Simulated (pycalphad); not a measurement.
An equivalent pycalphad script:

```python
from pycalphad import Database, equilibrium, calculate, variables as v
import numpy as np
db = Database('COST507.tdb')
comps = ['TI', 'FE', 'VA']
phases = ['BCC_A2', 'FCC_A1', 'FETI', 'HCP_A3', 'LAVES_C14', 'LIQUID']
eq = equilibrium(db, comps, phases, {v.X('FE'): 0.224, v.T: np.arange(2150, 499, -50), v.P: 101325, v.N: 1}, output=['HM', 'SM'])
```

CALPHAD calculation (pycalphad, COST 507 light-alloy database (1999)), 1 atm. These are 1990s assessments: newer ones move some temperatures and phases. Amounts are mole fractions of atoms. Kinetics are ignored, which matters at the lower temperatures.

Results at three of the temperatures:

```
T = 2050.00 K, P = 101325 Pa, N = 1 mol of atoms
G = -148811 J/mol, H = 66603 J/mol, S = 105.08 J/(mol K)  (SER reference)
chemical potentials (J/mol): Ti -137386, Fe -188391
phase             fraction      x(Ti)      x(Fe)
LIQUID              1.0000     0.7760     0.2240
```

```
T = 1800.00 K, P = 101325 Pa, N = 1 mol of atoms
G = -123276 J/mol, H = 55079 J/mol, S = 99.09 J/(mol K)  (SER reference)
chemical potentials (J/mol): Ti -112530, Fe -160501
phase             fraction      x(Ti)      x(Fe)
LIQUID              1.0000     0.7760     0.2240
```

```
T = 900.00 K, P = 101325 Pa, N = 1 mol of atoms
G = -47918 J/mol, H = 12843 J/mol, S = 67.51 J/(mol K)  (SER reference)
chemical potentials (J/mol): Ti -38859, Fe -79303
phase             fraction      x(Ti)      x(Fe)
BCC_A2              0.7515     0.8673     0.1327
FETI                0.2485     0.5000     0.5000
```

Changes of the phase set, refined by bisection:

```csv
T (K),phases above,phases below
1470.5,liquid,bcc + liquid
1353.7,bcc + liquid,bcc
1333.5,bcc,bcc + FETI
849.4,bcc + FETI,FETI + hcp
```

Database names, with the compositions (at.%) that they take in these runs: FETI: Ti 50 Fe 50. BCC_A2 is bcc.
